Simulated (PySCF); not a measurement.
Gas-phase reaction: CHCl2 + CH3 ⇌ 2 CH2Cl

Method: PySCF energies plus ideal-gas RRHO corrections (1 bar). † marks an energy on the PBE0/def2-TZVP geometry and frequencies; other levels use their own. MP2 freezes the core. 6-31G* has spherical d functions here. Open shells (unrestricted): CHCl2 (multiplicity 2), CH3 (multiplicity 2), CH2Cl (multiplicity 2). B3LYP is the form with VWN-RPA correlation. CHCl2, CH2Cl: computed as isolated molecules; such fragments, hydroxides, amides, oligomers or adducts are transient or little studied in the gas. MP2 isn't extrapolated to the basis-set limit; its ΔH°(298 K) is 1.1 kJ in def2-SVP and -2.1 kJ in def2-TZVPP. The harmonic model lacks anharmonicity and excited electronic states, which grow with temperature; levels with a mode under 35 cm⁻¹ are left out. Warning, point group unlike the PBE0 one: CH2Cl (B3LYP/6-31G*, HF/6-31G*).

ΔH° and ΔS° at 298 K: B3LYP/6-31G* -10 kJ, 35 J/K; HF/6-31G* -11 kJ, 18 J/K; MP2/def2-SVP† 1 kJ, 16 J/K.

Problem. With the heat capacities included, give log10 K (1 bar) at 500, 600, 1000, 1600, 2000 K from B3LYP/6-31G*, HF/6-31G*, MP2/def2-SVP†.

Solution. 
```tsv
T (K)	B3LYP/6-31G*	HF/6-31G*	MP2/def2-SVP†
500	2.9	2.0	0.7
600	2.7	1.8	0.8
1000	2.4	1.4	0.8
1600	2.2	1.1	0.8
2000	2.1	1.1	0.8
```
